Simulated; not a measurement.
Consider GaBPN (heterobilayer).

The cell holds 4 atoms: 1 Ga, 1 N, 1 B and 1 P. Its edges and angles: a = 3.169 Å, b = 3.169 Å, c = 29.900 Å, α = 90.0°, β = 90.0°, γ = 120.0°. Regions: layer 1 (GaN-hc), 2 atoms (1 Ga and 1 N); layer 2 (BP-hc), 2 atoms (1 B and 1 P). Vacuum lies along c.

```xyz
4
Lattice="3.1688 0.0000 0.0000 -1.5844 2.7443 0.0000 0.0000 0.0000 29.9000" Properties=species:S:1:pos:R:3
Ga    0.0000    1.8295   13.3126
N     1.5844    0.9148   13.2837
B     0.0000    0.0000   16.6163
P     0.0000    1.8295   16.5789
```

The structure was relaxed with LDA. The runs that relaxed it are not among those shown.

Gaps computed with an electronic-structure code without a self-energy: LDA 0.87 eV and LDA+SOC 0.87 eV.

**Question.** Estimate the G0W0@LDA gap with 6×6×1 mesh, 383 empty bands, screening to 75 eV, PAW set soft_1 files.

About 1.52 eV: on its mesh the run moves the gap from 0.89 eV by +0.66 eV, and the mesh misses the edges by 0.02 eV. Bands and cutoff are finite, so the gap is not at the basis limit. The miss can reach some tenths of an eV and take either sign; the mesh is an error of its own. The mesh in the plane is coarse for a sheet; gap and any exciton binding can still move on denser ones. The many-body steps are scalar-relativistic: spin-orbit coupling is not in them.

Wall times in the study that this comes from, which may hold more runs than are used here (GaBPN, 4 atoms, cutoff 420 eV), all on 4 threads of Intel Xeon 6975P-C (Granite Rapids), shared host:

| run | level | k-mesh | empty bands | screening cutoff | frequencies | wall time |
| --- | --- | --- | --- | --- | --- | --- |
| SCF and bands | LDA | 9×9×1 | – | – | – | 2.4 s |
| G0W0 | LDA | 6×6×1 | 383 | 75 eV | contour deformation | 52 s |
| SCF and bands | LDA, spin-orbit | 9×9×1 | – | – | – | 7.6 s |

[Paths, hosts, dates, memory and timing lines, banners, echoed tables and standing remarks are left out of the program output.]

[Logs are printed without paths, hosts, clocks, repeated set-up lines and the standing remarks that a program may print on its own settings, such as how far it seeks lower states.]

[Runs of the session that timed out or met a known fault of the program may be left out.]

[Cells called generated may have been cut or substituted from an entry of the Crystallography Open Database or the Materials Project.]

[Hosts, paths, dates, database ids (printed as entryN), source tags and the programs' standing remarks are cut or masked in the printed files.]
